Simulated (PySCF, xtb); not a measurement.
SiF3Cl, SMILES F[Si](F)(F)Cl.

Harmonic wavenumbers (cm⁻¹) from GFN2-xTB (xtb) at its own minimum, in rising order: 153, 153, 251, 252, 260, 564, 871, 941, 942.

Question: What does B3LYP-D3(BJ)/def2-SVP in PySCF give at its own minimum? (An estimate is asked for; the answer gives what the named calculation found.)

Answer: 211, 211, 329, 329, 336, 582, 871, 1009, 1009. Paired by order, the mean absolute difference is 56 cm⁻¹ and the zero-point energies are 6.3 and 7.0 kcal/mol.
